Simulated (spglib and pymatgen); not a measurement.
Space group Fm-3m (No. 225); a = b = c = 7.7865 Å, α = β = γ = 90.00°

| atom | site | symmetry | x | y | z |
|---|---|---|---|---|---|
| Sr | 8c | -43m | 0.2500 | 0.2500 | 0.2500 |
| Ti | 4b | m-3m | 0.5000 | 0.5000 | 0.5000 |
| Mn | 4a | m-3m | 0.0000 | 0.0000 | 0.0000 |
| O | 24e | 4m.m | 0.0000 | 0.0000 | 0.2475 |

Task: What layers does a cut along (001) meet, and what is the surface unit cell?

Result: Surface mesh 5.506 Å × 5.506 Å, angle 90.0°, area 30.32 Å². The stacking repeats (up to a lateral shift) every 3.893 Å. Layers (atoms within 0.1 Å grouped), per mesh:

| layer | height (Å) | atoms | formal charge | gap to next (Å) |
|---|---|---|---|---|
| 1 | 0.00 | Mn O4 Ti | 0 | 1.95 |
| 2 | 1.95 | O2 Sr2 | 0 | 1.95 |

With formal charges Sr +2, Ti +4, Mn +4, O -2: every layer is neutral, Tasker type I (non-polar).

Coordinates from mp-1218686 of the Materials Project (computed, not measured). Worked out with spglib and pymatgen to 0.01 Å.
